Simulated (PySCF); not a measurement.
Gas-phase reaction: 2 NH + 3 SiH3 = SiH2(NH2)2 + Si2H5

Computed with PySCF and rigid-rotor harmonic-oscillator thermochemistry at 1 bar. † marks an energy on the PBE0/def2-TZVP geometry and frequencies; other levels use their own. MP2 freezes the core. 6-31G* has spherical d functions here. Open shells (unrestricted): NH (multiplicity 3), SiH3 (multiplicity 2), Si2H5 (multiplicity 2); the rest are closed-shell singlets. B3LYP is the form with VWN-RPA correlation. No R ln 2 is added for the mirror-image form of SiH2(NH2)2. SiH2(NH2)2, Si2H5: computed as isolated molecules; such fragments, hydroxides, amides, oligomers or adducts are transient or little studied in the gas. MP2 isn't extrapolated to the basis-set limit; its ΔH°(298 K) is -1151.5 kJ in def2-SVP and -1245.3 kJ in def2-TZVPP. The harmonic model lacks anharmonicity and excited electronic states, which grow with temperature; levels with a mode under 35 cm⁻¹ are left out. Internal rotation in SiH2(NH2)2, Si2H5 is treated as a harmonic vibration of one conformer, which makes the entropy rough.

ΔH° and ΔS° at 298 K: B3LYP/def2-TZVP† -1160 kJ, -432 J/K; HF/6-31G* -732 kJ, -436 J/K; HF/def2-TZVP† -772 kJ, -432 J/K; M06-2X/def2-TZVP† -1216 kJ, -432 J/K; MP2/def2-SVP† -1151 kJ, -432 J/K.

Question: With the heat capacities included, give log10 K (1 bar) at 1000, 1200, 1600, 1800, 2500 K from B3LYP/def2-TZVP†, HF/6-31G*, HF/def2-TZVP†, M06-2X/def2-TZVP†, MP2/def2-SVP†.

Answer: 
```json
[
 {"T (K)": "1000", "B3LYP/def2-TZVP†": "38.2", "HF/6-31G*": "15.5", "HF/def2-TZVP†": "17.9", "M06-2X/def2-TZVP†": "41.1", "MP2/def2-SVP†": "37.7"},
 {"T (K)": "1200", "B3LYP/def2-TZVP†": "28.2", "HF/6-31G*": "9.3", "HF/def2-TZVP†": "11.3", "M06-2X/def2-TZVP†": "30.6", "MP2/def2-SVP†": "27.8"},
 {"T (K)": "1600", "B3LYP/def2-TZVP†": "15.8", "HF/6-31G*": "1.5", "HF/def2-TZVP†": "3.1", "M06-2X/def2-TZVP†": "17.6", "MP2/def2-SVP†": "15.5"},
 {"T (K)": "1800", "B3LYP/def2-TZVP†": "11.7", "HF/6-31G*": "-1.1", "HF/def2-TZVP†": "0.4", "M06-2X/def2-TZVP†": "13.3", "MP2/def2-SVP†": "11.4"},
 {"T (K)": "2500", "B3LYP/def2-TZVP†": "2.6", "HF/6-31G*": "-6.7", "HF/def2-TZVP†": "-5.5", "M06-2X/def2-TZVP†": "3.8", "MP2/def2-SVP†": "2.4"}
]
```
